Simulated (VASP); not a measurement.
# CrAuS2: cell size against the level of theory, part 4 of 8

How much does the cell of CrAuS2 depend on the functional? The start is a computed cell from the Materials Project.

VASP 6.6.1, plane waves and PAW; the level of theory is named at each step.

So far. Step 4 (Magnetic order: antiferromagnetic, q = (1/2, 1/2, 1/2)): The energy lies +7.8 meV an atom from the first pattern. The run ends antiferromagnetic with a largest moment of 3.06 μB, and the mesh shows a gap of 1.08 eV.

### 5. Magnetic order: antiferromagnetic, q = (1/2, 1/2, 0)

Level of this step: LDA, DFT+U (Cr d 4 eV), spin-polarised from an antiferromagnetic start; plane waves and PAW (Cr_pv, S, Au) (VASP).

Next, a pattern with opposite moments, which needs a doubled cell; q is given in the reciprocal vectors of the primitive cell.

File INCAR:

```
SYSTEM = CrAuS2
PREC = Accurate
ENCUT = 400
EDIFF = 1E-06
NELM = 100
ISMEAR = -1
SIGMA = 0.05
LREAL = .FALSE.
ALGO = Normal
GGA = CA
NBANDS = 47
ISPIN = 2
MAGMOM = 3 -3 0 0 0 0 0 0
LDAU = .TRUE.
LDAUTYPE = 2
LDAUL = 2 -1 -1
LDAUU = 4 0 0
LDAUJ = 0 0 0
LDAUPRINT = 1
LASPH = .TRUE.
LMAXMIX = 4
LORBIT = 11
LWAVE = .FALSE.
LCHARG = .FALSE.
KPAR = 8
ISIF = 2
```

File POSCAR:

```
CrAuS2
1.0
   -7.0824834400      0.0000000000      0.0000000000
   -1.7706208600     -3.0668052906      0.0000000000
    1.7706208600      1.0222684302      7.1080330971
Cr S Au
2 4 2
Direct
    0.7500000000      0.5000000000      0.5000000000
    0.2500000000      0.5000000000      0.5000000000
    0.9461592300      0.8923184600      0.6769553800
    0.4461592300      0.8923184600      0.6769553800
    0.0538407700      0.1076815400      0.3230446200
    0.5538407700      0.1076815400      0.3230446200
    0.0000000000      0.0000000000      0.0000000000
    0.5000000000      0.0000000000      0.0000000000
```

File KPOINTS:

```
Automatic mesh
0
Gamma
7 7 7
0 0 0
```

The projector-augmented-wave data sets are Cr_pv, S and Au (PBE family, release 64).

Command:

```
> mpirun -np 8 vasp_std
```

Output:

```text
[... set-up lines as in an earlier step ...]
 entering main loop
       N       E                     dE             d eps       ncg     rms          rms(c)
DAV:   1     0.542493521100E+03    0.54249E+03   -0.30663E+04 20672   0.118E+03
DAV:   2    -0.479106612744E+01   -0.54728E+03   -0.51976E+03 20065   0.328E+02
DAV:   3    -0.485487812705E+02   -0.43758E+02   -0.42731E+02 23234   0.949E+01
DAV:   4    -0.497346663599E+02   -0.11859E+01   -0.11826E+01 21983   0.164E+01
DAV:   5    -0.497674032515E+02   -0.32737E-01   -0.32732E-01 26718   0.267E+00    0.252E+01
DAV:   6    -0.490381775804E+02    0.72923E+00   -0.63744E+01 22120   0.501E+01    0.232E+01
DAV:   7    -0.468311597366E+02    0.22070E+01   -0.17082E+01 22487   0.453E+01    0.113E+01
DAV:   8    -0.469291897470E+02   -0.98030E-01   -0.15675E+00 21054   0.638E+00    0.563E+00
DAV:   9    -0.468956074151E+02    0.33582E-01   -0.21472E-01 24502   0.507E+00    0.162E+00
DAV:  10    -0.468984965864E+02   -0.28892E-02   -0.51892E-02 22059   0.160E+00    0.356E-01
DAV:  11    -0.468989871797E+02   -0.49059E-03   -0.32004E-03 24945   0.404E-01    0.221E-01
DAV:  12    -0.468991240448E+02   -0.13687E-03   -0.66112E-04 23327   0.229E-01    0.133E-01
DAV:  13    -0.468991326929E+02   -0.86481E-05   -0.12776E-04 24359   0.866E-02    0.737E-02
DAV:  14    -0.468991479893E+02   -0.15296E-04   -0.26126E-05 23195   0.394E-02    0.260E-02
DAV:  15    -0.468991505472E+02   -0.25579E-05   -0.10271E-05 22593   0.211E-02    0.102E-02
DAV:  16    -0.468991508009E+02   -0.25372E-06   -0.72956E-07 15074   0.850E-03
   1 F= -.46899151E+02 E0= -.46899147E+02  d E =-.812639E-05  mag=    -0.0000
```

Run time: 2.4 min. Hardware: 8 MPI ranks of AMD EPYC 7R43, shared host; peak memory 5.4 GiB; 15 min of CPU time.

From OUTCAR (step 5):

```text
   k-points           NKPTS =    100   k-points in BZ     NKDIM =    100   number of bands    NBANDS=     47

   NELECT =      70.0000    total number of electrons

atom =   1  type =  1  l = 2

 onsite density matrix

spin component  1

  0.7607  0.0049 -0.0023  0.2273 -0.0044
  0.0049  0.5641 -0.0020 -0.0045  0.2329
 -0.0023 -0.0020  0.9072  0.0034  0.0013
  0.2273 -0.0045  0.0034  0.5693  0.0049
 -0.0044  0.2329  0.0013  0.0049  0.7556

spin component  2

  0.0944 -0.0026 -0.0018 -0.0811  0.0005
 -0.0026  0.1616  0.0002  0.0029 -0.0842
 -0.0018  0.0002  0.0240 -0.0003  0.0011
 -0.0811  0.0029 -0.0003  0.1582 -0.0026
  0.0005 -0.0842  0.0011 -0.0026  0.0950

 occupancies and eigenvectors

  o =  0.0237  v =  0.0000  0.0000  0.0000  0.0000  0.0000 -0.0892  0.0323 -0.9926 -0.0559  0.0515      0.0000  0.0000  0.0000  0.0000  0.0000  0.0000  0.0000  0.0000  0.0000  0.0000
  o =  0.0371  v =  0.0000  0.0000  0.0000  0.0000  0.0000 -0.4136 -0.4866 -0.0000 -0.2809 -0.7164      0.0000  0.0000  0.0000  0.0000  0.0000  0.0000  0.0000  0.0000  0.0000  0.0000
  o =  0.0401  v =  0.0000  0.0000  0.0000  0.0000  0.0000  0.7098 -0.2799 -0.1214  0.4849 -0.4098      0.0000  0.0000  0.0000  0.0000  0.0000  0.0000  0.0000  0.0000  0.0000  0.0000
  o =  0.2109  v =  0.0000  0.0000  0.0000  0.0000  0.0000 -0.4881 -0.4130  0.0048  0.7154  0.2818      0.0000  0.0000  0.0000  0.0000  0.0000  0.0000  0.0000  0.0000  0.0000  0.0000
  o =  0.2215  v =  0.0000  0.0000  0.0000  0.0000  0.0000  0.2809 -0.7164  0.0000 -0.4136  0.4866      0.0000  0.0000  0.0000  0.0000  0.0000  0.0000  0.0000  0.0000  0.0000  0.0000
  o =  0.4028  v =  0.2792 -0.7184 -0.0000 -0.4148  0.4836  0.0000  0.0000  0.0000  0.0000  0.0000      0.0000  0.0000  0.0000  0.0000  0.0000  0.0000  0.0000  0.0000  0.0000  0.0000
  o =  0.4235  v = -0.4774 -0.4171 -0.0098  0.7225  0.2756  0.0000  0.0000  0.0000  0.0000  0.0000      0.0000  0.0000  0.0000  0.0000  0.0000  0.0000  0.0000  0.0000  0.0000  0.0000
  o =  0.9072  v =  0.0047 -0.0077  0.9999  0.0133 -0.0027  0.0000  0.0000  0.0000  0.0000  0.0000      0.0000  0.0000  0.0000  0.0000  0.0000  0.0000  0.0000  0.0000  0.0000  0.0000
  o =  0.9115  v =  0.7225 -0.2756 -0.0130  0.4773 -0.4172  0.0000  0.0000  0.0000  0.0000  0.0000      0.0000  0.0000  0.0000  0.0000  0.0000  0.0000  0.0000  0.0000  0.0000  0.0000
  o =  0.9117  v = -0.4148 -0.4836 -0.0000 -0.2792 -0.7184  0.0000  0.0000  0.0000  0.0000  0.0000      0.0000  0.0000  0.0000  0.0000  0.0000  0.0000  0.0000  0.0000  0.0000  0.0000

atom =   2  type =  1  l = 2

 onsite density matrix

spin component  1

spin component  2

 occupancies and eigenvectors

  o =  0.0237  v = -0.0892  0.0323 -0.9926 -0.0559  0.0515  0.0000  0.0000  0.0000  0.0000  0.0000      0.0000  0.0000  0.0000  0.0000  0.0000  0.0000  0.0000  0.0000  0.0000  0.0000
  o =  0.0371  v = -0.4136 -0.4866 -0.0000 -0.2809 -0.7164  0.0000  0.0000  0.0000  0.0000  0.0000      0.0000  0.0000  0.0000  0.0000  0.0000  0.0000  0.0000  0.0000  0.0000  0.0000
  o =  0.0401  v =  0.7098 -0.2799 -0.1214  0.4849 -0.4098  0.0000  0.0000  0.0000  0.0000  0.0000      0.0000  0.0000  0.0000  0.0000  0.0000  0.0000  0.0000  0.0000  0.0000  0.0000
  o =  0.2109  v = -0.4881 -0.4130  0.0048  0.7154  0.2818  0.0000  0.0000  0.0000  0.0000  0.0000      0.0000  0.0000  0.0000  0.0000  0.0000  0.0000  0.0000  0.0000  0.0000  0.0000
  o =  0.2215  v =  0.2809 -0.7164  0.0000 -0.4136  0.4866  0.0000  0.0000  0.0000  0.0000  0.0000      0.0000  0.0000  0.0000  0.0000  0.0000  0.0000  0.0000  0.0000  0.0000  0.0000
  o =  0.4028  v =  0.0000  0.0000  0.0000  0.0000  0.0000  0.2792 -0.7184 -0.0000 -0.4148  0.4836      0.0000  0.0000  0.0000  0.0000  0.0000  0.0000  0.0000  0.0000  0.0000  0.0000
  o =  0.4235  v =  0.0000  0.0000  0.0000  0.0000  0.0000 -0.4774 -0.4171 -0.0098  0.7225  0.2756      0.0000  0.0000  0.0000  0.0000  0.0000  0.0000  0.0000  0.0000  0.0000  0.0000
  o =  0.9072  v =  0.0000  0.0000  0.0000  0.0000  0.0000  0.0047 -0.0077  0.9999  0.0133 -0.0027      0.0000  0.0000  0.0000  0.0000  0.0000  0.0000  0.0000  0.0000  0.0000  0.0000
  o =  0.9115  v =  0.0000  0.0000  0.0000  0.0000  0.0000  0.7225 -0.2756 -0.0130  0.4773 -0.4172      0.0000  0.0000  0.0000  0.0000  0.0000  0.0000  0.0000  0.0000  0.0000  0.0000
  o =  0.9117  v =  0.0000  0.0000  0.0000  0.0000  0.0000 -0.4148 -0.4836 -0.0000 -0.2792 -0.7184      0.0000  0.0000  0.0000  0.0000  0.0000  0.0000  0.0000  0.0000  0.0000  0.0000

 E-fermi :   5.6042

 spin component 1
 k-point     1 :       0.0000    0.0000    0.0000
  band No.  band energies     occupation
    ...
     31       3.5491      1.00000
     32       3.7488      1.00000
     33       4.3650      1.00000
     34       4.4994      1.00000
     35       4.5020      1.00000
     36       6.5748      0.00000
     37       6.9041      0.00000
     38       7.0357      0.00000
     39       7.3515      0.00000
     40       8.0572      0.00000
    ...

 k-point     2 :       0.1429   -0.0000    0.0000
  band No.  band energies     occupation
    ...
     31       3.4346      1.00000
     32       3.8147      1.00000
     33       4.0693      1.00000
     34       4.2704      1.00000
     35       4.4861      1.00000
     36       6.7161      0.00000
     37       6.9773      0.00000
     38       7.0302      0.00000
     39       7.4008      0.00000
     40       8.0898      0.00000
    ...

  Total       -2.9027389     -2.6967157     -4.2472948      0.1784213     -0.1050030      0.1818738
  in kB      -30.1229390    -27.9849500    -44.0759591      1.8515527     -1.0896604      1.8873805
  external PRESSURE =     -34.0612827 kB  Pullay stress =       0.0000000 kB

 POSITION                                       TOTAL-FORCE (eV/Angst)
 -----------------------------------------------------------------------------------
     -5.31186     -1.02227      3.55402         0.000000     -0.000000      0.000000
     -1.77062     -1.02227      3.55402         0.000000      0.000000      0.000000
     -7.08248     -2.04454      4.81182         0.022485     -0.012982      0.272710
     -3.54124     -2.04454      4.81182         0.022485     -0.012982      0.272710
     -0.00000     -0.00000      2.29621        -0.022485      0.012982     -0.272710
     -3.54124     -0.00000      2.29621        -0.022485      0.012982     -0.272710
      0.00000      0.00000      0.00000         0.000000     -0.000000      0.000000
     -3.54124      0.00000      0.00000         0.000000      0.000000      0.000000
 -----------------------------------------------------------------------------------
    total drift:                                0.000000     -0.000000      0.000000

  FREE ENERGIE OF THE ION-ELECTRON SYSTEM (eV)
  ---------------------------------------------------
  free  energy   TOTEN  =       -46.8991508009 eV

  energy  without entropy=      -46.8991426745  energy(sigma->0) =      -46.89914674

 magnetization (x)
# of ion       s       p       d       tot
------------------------------------------
    1        0.015   0.023   3.015   3.053
    2       -0.015  -0.023  -3.015  -3.053
    3       -0.003  -0.030   0.000  -0.033
    4        0.003   0.030   0.000   0.033
    5        0.003   0.030   0.000   0.033
    6       -0.003  -0.030   0.000  -0.033
    7        0.000   0.000   0.000   0.000
    8        0.000   0.000   0.000   0.000
--------------------------------------------------
tot          0.000   0.000  -0.000  -0.000

[... 3 parts as in an earlier step ...]

[... 13 further parts left out ...]
```

This step gave:

| Item | Value |
| --- | --- |
| irreducible k-points | 100 |
| Fermi energy | 5.604 eV |
| pressure | -3.406 GPa |
| valence top at k | 0, 0, 0.4286 |
| conduction bottom at k | -0.4286, 0.2857, 0 |
| least direct gap at k | 0.2857, 0, 0.4286 |
| gap on the k-mesh | 0.8657 eV |
| least direct gap on the k-mesh | 1.174 eV |

Force by atom:

```tsv
atom	x (eV/Å)	y (eV/Å)	z (eV/Å)	size
Cr1	0.000	0.000	0.000	0.000
Cr2	0.000	0.000	0.000	0.000
S3	0.022	-0.013	0.273	0.274
S4	0.022	-0.013	0.273	0.274
S5	-0.022	0.013	-0.273	0.274
S6	-0.022	0.013	-0.273	0.274
Au7	0.000	0.000	0.000	0.000
Au8	0.000	0.000	0.000	0.000
```

The energy lies +7.7 meV an atom from the first pattern. The run ends antiferromagnetic with a largest moment of 3.05 μB, and the mesh shows a gap of 0.87 eV.

### 6. The orders side by side

This step: collinear orders at LDA, DFT+U (Cr d 4 eV); plane waves and PAW (VASP 6.6.1).

This step runs nothing: it gathers the runs above.

Patterns, by row:

```tsv
start	atoms	energy less that of the first (meV/atom)	largest site moment (μB)	end state
ferromagnetic	4	0	3.1	ferromagnetic
antiferromagnetic, q = (0, 0, 1/2)	8	-0.8	3.1	antiferromagnetic
antiferromagnetic, q = (1/2, 1/2, 1/2)	8	7.8	3.06	antiferromagnetic
antiferromagnetic, q = (1/2, 1/2, 0)	8	7.7	3.05	antiferromagnetic
```

The session goes on in this state: ferromagnetic. It is not the lowest: another run lies 0.85 meV an atom lower. Differences this small don't decide the order on unrelaxed cells. The search used LDA + U; the runs below name their own level.

(Part 4 of 8 ends here.)

[Lines on the potential files, build, host, timing and source positions are cut from VASP's logs without a mark.]

[Logs are printed without paths, hosts, clocks, repeated set-up lines and the standing remarks that a program may print on its own settings, such as how far it seeks lower states.]

[Hosts, paths, dates, database ids (printed as entryN), source tags and the programs' standing remarks are cut or masked in the printed files.]

[A measured line is paired with the nearest computed mode of its activity, which favours agreement.]

[In band tables of VASP the shares of atoms and orbitals are scaled to a sum of 1 inside the atoms' spheres.]
